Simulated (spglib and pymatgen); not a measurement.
## CrInO₃ in Pnma

Space group Pnma (No. 62); a = 5.4501 Å, b = 7.7299 Å, c = 5.2472 Å, α = β = γ = 90.00°

```json
[
 {"atom": "Cr", "site": "4a", "symmetry": "-1", "x": "0.0000", "y": "0.0000", "z": "0.0000"},
 {"atom": "In", "site": "4c", "symmetry": ".m.", "x": "0.0611", "y": "0.7500", "z": "0.4773"},
 {"atom": "O", "site": "4c", "symmetry": ".m.", "x": "0.0584", "y": "0.2500", "z": "0.1279"},
 {"atom": "O", "site": "8d", "symmetry": "1", "x": "0.1978", "y": "0.0688", "z": "0.6944"}
]
```

Task: Expand the sites to the full conventional cell.

Result: 20 atoms, in fractional coordinates:

```csv
atom,x,y,z
Cr,0.0000,0.0000,0.0000
Cr,0.0000,0.5000,0.0000
Cr,0.5000,0.0000,0.5000
Cr,0.5000,0.5000,0.5000
In,0.0611,0.7500,0.4773
In,0.4389,0.2500,0.9773
In,0.5611,0.7500,0.0227
In,0.9389,0.2500,0.5227
O,0.0584,0.2500,0.1279
O,0.4416,0.7500,0.6279
O,0.5584,0.2500,0.3721
O,0.9416,0.7500,0.8721
O,0.1978,0.0688,0.6944
O,0.1978,0.4312,0.6944
O,0.3022,0.5688,0.1944
O,0.3022,0.9312,0.1944
O,0.6978,0.0688,0.8056
O,0.6978,0.4312,0.8056
O,0.8022,0.5688,0.3056
O,0.8022,0.9312,0.3056
```

Coordinates from mp-756147 of the Materials Project (computed, not measured). Worked out with spglib and pymatgen to 0.01 Å.
